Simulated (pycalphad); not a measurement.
**Effect of Cu content in Al-Cu**

All values are pycalphad results on the COST 507 light-alloy database (1999) (1 atm), not direct measurements. The data set is of 1999 and partly superseded. Phase fractions are per mole of atoms.

Task: One of these alloys has its liquidus at 1345 K, its solidus at 1342 K, and holds fcc 1.00 at 625 K. Which?
A. Al-89.4Cu (at.%)
B. Al-67.05Cu (at.%)
C. Al-44.7Cu (at.%)

Result: A, Al-89.4Cu (at.%). The others: Al-44.7Cu (at.%), liquidus 1045, solidus 869; Al-67.05Cu (at.%), liquidus 1292, solidus 1245
